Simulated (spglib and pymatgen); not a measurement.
**Tm₃(GaNi₃)₂: a form to analyse**

```yaml
crystal:
  lattice:
    - [-4.40686, 4.40686, 4.40686]
    - [4.40686, -4.40686, 4.40686]
    - [4.40686, 4.40686, -4.40686]
  atoms:
    - { symbol: Tm, position: [0.70969, 0.70969, 0.00000] }
    - { symbol: Tm, position: [0.29031, 0.29031, 0.00000] }
    - { symbol: Tm, position: [0.00000, 0.70969, 0.70969] }
    - { symbol: Tm, position: [0.00000, 0.29031, 0.29031] }
    - { symbol: Tm, position: [0.70969, 0.00000, 0.70969] }
    - { symbol: Tm, position: [0.29031, 0.00000, 0.29031] }
    - { symbol: Ga, position: [0.00000, 0.00000, 0.50000] }
    - { symbol: Ga, position: [0.00000, 0.50000, 0.00000] }
    - { symbol: Ga, position: [0.50000, 0.50000, 0.50000] }
    - { symbol: Ga, position: [0.50000, 0.00000, 0.00000] }
    - { symbol: Ni, position: [0.33862, 0.33862, 0.67724] }
    - { symbol: Ni, position: [0.66138, 0.66138, 0.32276] }
    - { symbol: Ni, position: [0.33862, 0.66138, 0.00000] }
    - { symbol: Ni, position: [0.66138, 0.33862, 0.00000] }
    - { symbol: Ni, position: [0.67724, 0.33862, 0.33862] }
    - { symbol: Ni, position: [0.32276, 0.66138, 0.66138] }
    - { symbol: Ni, position: [0.00000, 0.33862, 0.66138] }
    - { symbol: Ni, position: [0.00000, 0.66138, 0.33862] }
    - { symbol: Ni, position: [0.33862, 0.67724, 0.33862] }
    - { symbol: Ni, position: [0.66138, 0.32276, 0.66138] }
    - { symbol: Ni, position: [0.66138, 0.00000, 0.33862] }
    - { symbol: Ni, position: [0.33862, 0.00000, 0.66138] }
```

Problem. Give the reciprocal lattice vectors (with 2π) and the volume of the Brillouin zone.

Solution. rows in 1/Å:
```
0.0000  0.7129  0.7129
0.7129  0.0000  0.7129
0.7129  0.7129  0.0000
```

Zone volume 0.7246 Å⁻³.

Problem. How many irreducible k-points remain of a Γ-centred 7×7×7 mesh, with time reversal?

Solution. 20 of 343.

Structure: Materials Project mp-1192294, relaxed with DFT. Worked out with spglib and pymatgen to 0.01 Å.
